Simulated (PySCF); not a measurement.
Gas-phase reaction: 5 WO2F2 + H2O2 ⇌ 2 WF5OH + 3 WO3 + O

Energies from PySCF (xtb for GFN2), thermal terms from the rigid-rotor harmonic-oscillator model, ideal gas at 1 bar. S°(298 K) at PBE0/def2-TZVP differs from the NASA 1993 table for H2O2 (-8 J/mol/K); whether the harmonic model or the table's entry is off was not settled. † marks an energy on the PBE0/def2-TZVP geometry and frequencies; other levels use their own. MP2 and CCSD(T) freeze the core. Open shells (unrestricted): O (multiplicity 3, electronic degeneracy 9); the rest are closed-shell singlets. GFN2 has no spin-polarisation term. Spin-orbit splitting is ignored; it lowers the true energy and changes the entropy of O. W: scalar-relativistic def2 core potential, no spin-orbit coupling. No R ln 2 is added for the mirror-image form of H2O2. WO2F2, WF5OH: computed as isolated molecules; such fragments, hydroxides, amides, oligomers or adducts are transient or little studied in the gas. MP2 isn't extrapolated to the basis-set limit; its ΔH°(298 K) is 993.3 kJ in def2-SVP and 1053.8 kJ in def2-TZVPP. CCSD(T) isn't extrapolated to the basis-set limit. The harmonic model lacks anharmonicity and excited electronic states, which grow with temperature; levels with a mode under 35 cm⁻¹ are left out. Internal rotation in H2O2 is treated as a harmonic vibration of one conformer, which makes the entropy rough. Soft modes under 120 cm⁻¹ make the harmonic entropy rough for WF5OH. Warning, large T1 diagnostic: WF5OH, WO2F2, WO3 (CCSD(T)/def2-SVP†). Warning, point group unlike the PBE0 one: H2O2, WF5OH, WO2F2 (GFN2-xTB).

```csv
level,"ΔE electronic, kJ","ΔH°(298 K), kJ","ΔS°(298 K), J/K","ΔG°(1200 K), kJ"
CCSD(T)/def2-SVP†,947,936,-11,929
GFN2-xTB,487,471,-48,503
MP2/def2-TZVPP†,1064,1054,-11,1047
PBE/def2-SVP,918,910,-3,895
PBE0/def2-QZVP†,997,987,-11,979
PBE0/def2-SVP†,939,928,-11,921
PBE0/def2-TZVP,982,972,-11,965
```
ΔH° is lowest at GFN2-xTB and highest at MP2/def2-TZVPP†. No reference value is set beside these.
